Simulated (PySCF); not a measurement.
Job for PySCF: R-MP2/6-31G* on CH5N (SMILES CN) with ghost functions, monomers drawn apart or pushed together.

```python
from pyscf import gto, scf, dft, mp
from pyscf.data.elements import chemcore

mol = gto.M(
    atom='''
    C     0.41610119   -0.61621155    4.78649167
    N    -0.69693179    0.07452953    4.13695281
    H     1.29154098    0.03478380    4.78328165
    H     0.67138424   -1.50447154    4.20668295
    H     0.22700461   -0.92697630    5.82201527
    H    -0.93963701    0.92283685    4.63393208
    H    -1.52409250   -0.50926712    4.11710596
    ghost-As    0.32977879    0.00289968    0.65630725
    ghost-H   -0.59849015    1.20804219    0.64691996
    ghost-H    0.94950205    0.40042078   -0.69105620
    ghost-H    1.40810370    0.74499583    1.43212234
    ''',
    basis='6-31g*',
    cart=True,
    charge=0, spin=0, verbose=3, max_memory=1800)
mf = scf.RHF(mol)
mf.conv_tol = 1e-8
mf.max_cycle = 100
mf.kernel()
if not mf.converged:
    mf = mf.newton().run(mf.mo_coeff, mf.mo_occ)
pt = mp.MP2(mf, frozen=chemcore(mol)).run()
```

Output:

```
converged SCF energy = -95.2106395451631
E(RMP2) = -95.5085982808808  E_corr = -0.297958735717733
E(SCS-RMP2) = -95.5080206122408  E_corr = -0.297381067077721
```

The run converged.

Cost: around 4 core-seconds (rough).
